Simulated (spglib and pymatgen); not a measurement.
SrLiAlSb2: one structure

```cif
data_AlLiSb2Sr
_chemical_formula_sum 'Li1 Sr1 Al1 Sb2'
_space_group_name_H-M_alt 'P3m1'
_space_group_IT_number 156
_space_group_name_Hall 'P 3 -2"'
_cell_length_a 4.60021
_cell_length_b 4.60021
_cell_length_c 7.83128
_cell_angle_alpha 90.000
_cell_angle_beta 90.000
_cell_angle_gamma 120.000
loop_
_atom_site_label
_atom_site_type_symbol
_atom_site_symmetry_multiplicity
_atom_site_Wyckoff_symbol
_atom_site_fract_x
_atom_site_fract_y
_atom_site_fract_z
_atom_site_occupancy
Li1 Li 1 a 0.00000 0.00000 0.36666 1
Sr1 Sr 1 c 0.66667 0.33333 0.02623 1
Al1 Al 1 b 0.33333 0.66667 0.60332 1
Sb1 Sb 1 b 0.33333 0.66667 0.26691 1
Sb2 Sb 1 a 0.00000 0.00000 0.73688 1
```

### Question
Which lines does a powder of this crystal give with neutron radiation (λ = 1.5401 Å)?

### Answer
Simulated powder pattern, neutron, λ = 1.5401 Å (kinematic, ideal powder, no thermal factors, coherent scattering alone; the 30 strongest lines at most, above 1 %, up to 2θ = 90°):

| 2θ (°) | d (Å) | I/Imax (%) | hkl |
|---|---|---|---|
| 11.29 | 7.831 | 12 | (0001) |
| 22.29 | 3.984 | 8.1 | (1 0 -1 0) |
| 22.68 | 3.916 | 7.4 | (0002) |
| 25.05 | 3.551 | 100 | (1 0 -1 1)+(0 1 -1 1) |
| 32.01 | 2.793 | 50 | (0 1 -1 2)+(1 0 -1 2) |
| 39.12 | 2.300 | 50 | (1 1 -2 0) |
| 41.30 | 2.183 | 42 | (0 1 -1 3)+(1 0 -1 3) |
| 45.69 | 1.983 | 12 | (1 1 -2 2) |
| 46.32 | 1.958 | 8.2 | (0004) |
| 47.02 | 1.930 | 31 | (0 2 -2 1)+(2 0 -2 1) |
| 51.41 | 1.775 | 21 | (2 0 -2 2)+(0 2 -2 2) |
| 51.98 | 1.757 | 9.5 | (1 0 -1 4)+(0 1 -1 4) |
| 53.00 | 1.726 | 12 | (1 1 -2 3) |
| 58.19 | 1.584 | 24 | (2 0 -2 3)+(0 2 -2 3) |
| 62.20 | 1.491 | 30 | (1 1 -2 4) |
| 62.77 | 1.479 | 40 | (2 1 -3 1)+(1 2 -3 1) |
| 63.78 | 1.458 | 14 | (1 0 -1 5)+(0 1 -1 5) |
| 66.45 | 1.405 | 29 | (1 2 -3 2)+(2 1 -3 2) |
| 66.94 | 1.396 | 6.4 | (0 2 -2 4)+(2 0 -2 4) |
| 70.88 | 1.328 | 19 | (3 0 -3 0) |
| 72.37 | 1.304 | 35 | (1 2 -3 3)+(2 1 -3 3) |
| 76.75 | 1.240 | 18 | (0 1 -1 6)+(1 0 -1 6) |
| 77.43 | 1.231 | 11 | (0 2 -2 5)+(2 0 -2 5) |
| 80.36 | 1.194 | 10 | (2 1 -3 4)+(1 2 -3 4) |
| 81.17 | 1.184 | 6.9 | (3 0 -3 3)+(0 3 -3 3) |
| 84.07 | 1.150 | 16 | (2 2 -4 0) |
| 85.43 | 1.135 | 6.0 | (1 1 -2 6) |
| 88.96 | 1.099 | 20 | (3 0 -3 4)+(0 3 -3 4) |
| 89.47 | 1.094 | 26 | (1 3 -4 1)+(3 1 -4 1) |
| 89.72 | 1.092 | 16 | (2 0 -2 6)+(0 2 -2 6) |

The structure is the DFT-relaxed one (GGA, GGA+U or r2SCAN) of Materials Project entry mp-1218153. Worked out with spglib and pymatgen to 0.01 Å.
